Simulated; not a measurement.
Refining one setting for AlN (Pm-3m, 2 atoms in the cell)

```cif
data_AlN
_chemical_formula_sum 'Al1 N1'
_space_group_name_H-M_alt 'P 1'
_space_group_IT_number 1
_cell_length_a 2.48652
_cell_length_b 2.48652
_cell_length_c 2.48652
_cell_angle_alpha 90.000
_cell_angle_beta 90.000
_cell_angle_gamma 90.000
loop_
_space_group_symop_operation_xyz
  'x, y, z'
loop_
_atom_site_label
_atom_site_type_symbol
_atom_site_fract_x
_atom_site_fract_y
_atom_site_fract_z
_atom_site_occupancy
Al1 Al 0.00000 0.00000 0.00000 1
N1 N 0.50000 0.50000 0.50000 1
```

Computed with PBE, harder PAW files (source: dft) (plane waves).

The starting cell was generated: these elements placed on a structure prototype, without a prior relaxation; it need not be a known phase or ordering of this composition. In the base run, with a pressure of about 39 GPa the cell is away from its equilibrium volume at this level. The program's pressure includes its estimate of the finite-basis (Pulay) stress. The run gives no clean gap (levels at the Fermi energy touch, overlap or are partly filled at this smearing), which alone does not show that the compound is a metal.

Held fixed: basis.ecutwfc = 900 eV; hamiltonian.xc = pbe; hamiltonian.pseudopotentials = {kind: paw, source: dft}; scf.occupations.method = methfessel_paxton; scf.occupations.width = 0.1 eV.

ΔF is the free energy per atom less that of the last row (32 32 32).

```
kpoints.mp_grid.grid  ΔF (meV/atom)  pressure (GPa)  k-points  iterations
--------------------  -------------  --------------  --------  ----------
1 1 1                        5982.6          104.31         1           7
2 2 2                        1005.3           53.62         4           6
3 3 3                         223.0           38.91         4           7
4 4 4                          30.7           39.74        10          10
5 5 5                          57.0           39.50        10          11
6 6 6                          -7.0           38.46        20           7
7 7 7                           6.7           39.71        20          10
9 9 9                          -6.3           38.93        35           7
11 11 11                      -1.51           38.92        56           8
13 13 13                        3.1           39.21        84           8
15 15 15                       0.09           39.25       120           7
17 17 17                      -0.29           39.19       165           7
21 21 21                       0.00           39.18       286           6
26 26 26                       0.12           39.19       560           6
32 32 32                       0.00           39.14       969           7
```

Energy within 1 meV/atom of the last row: from kpoints.mp_grid.grid = 15 15 15 on; the one before it is off by 3.1 meV/atom.

Keys are those of the program.
